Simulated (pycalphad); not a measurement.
All values are pycalphad results on the COST 507 light-alloy database (1999) (1 atm), not direct measurements. These are 1990s assessments: newer ones move some temperatures and phases. Diffusion is slow at the low end, where real alloys seldom reach equilibrium.

Molar enthalpy of Al-1.68Cu-0.51Li (at.%) in equilibrium (SER reference):

```
T (K)  H (kJ/mol)                           phases
-----  ----------  -------------------------------
1100        33.44                           LIQUID
1050        31.86                           LIQUID
1000        30.28                           LIQUID
950         28.71                           LIQUID
925         27.92                           LIQUID
900         18.84                  FCC_A1 + LIQUID
850         15.12                  FCC_A1 + LIQUID
825         14.21                           FCC_A1
800         13.44                           FCC_A1
750         11.81              FCC_A1 + ALCU_THETA
700         10.17              FCC_A1 + ALCU_THETA
650          8.62              FCC_A1 + ALCU_THETA
600          7.08  FCC_A1 + ALCU_THETA + ALCULI_TB
550          5.58  FCC_A1 + ALCULI_TB + ALCU_THETA
500          4.16               FCC_A1 + ALCULI_TB
450          2.80               FCC_A1 + ALCULI_TB
400          1.49               FCC_A1 + ALCULI_TB
```

Cooling from 925 K to 825 K, across the freezing range, releases 13.7 kJ/mol, or 499 J/g. The slope is 32 J/(mol K) in the liquid and 31 J/(mol K) just below the solidus, where it includes any heat of precipitation. Liquidus 924 K, solidus 844 K. Changes were sought between steps of 25 K, so a narrower field can be missed.

Database names, with the compositions (at.%) that they take in these runs: ALCU_THETA: Al 67 Cu 32; ALCULI_TB: Al 60 Cu 32 Li 8. FCC_A1 is fcc.
